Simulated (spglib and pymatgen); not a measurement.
Space group P6/mmm (No. 191); a = 3.3020 Å, b = 3.3020 Å, c = 3.9460 Å, α = 90.00°, β = 90.00°, γ = 120.00°

| atom | site | symmetry | x | y | z |
|---|---|---|---|---|---|
| Gd | 1a | 6/mmm | 0.0000 | 0.0000 | 0.0000 |
| B | 2d | -6m2 | 0.3333 | 0.6667 | 0.5000 |

**Question.** Do the factor-group analysis of the Γ-point phonons.

**Answer.** Point group 6/mmm, 3 atoms in the primitive cell, 9 modes. Γ = B1g + E2g + 2A2u + 2E1u. Acoustic: A2u + E1u. IR active: A2u + E1u. Raman active: E2g. Silent: B1g. (Labels as in phonopy's character tables, standard setting.)

Structure: Materials Project mp-425, relaxed with DFT. Worked out with spglib and pymatgen to 0.01 Å.
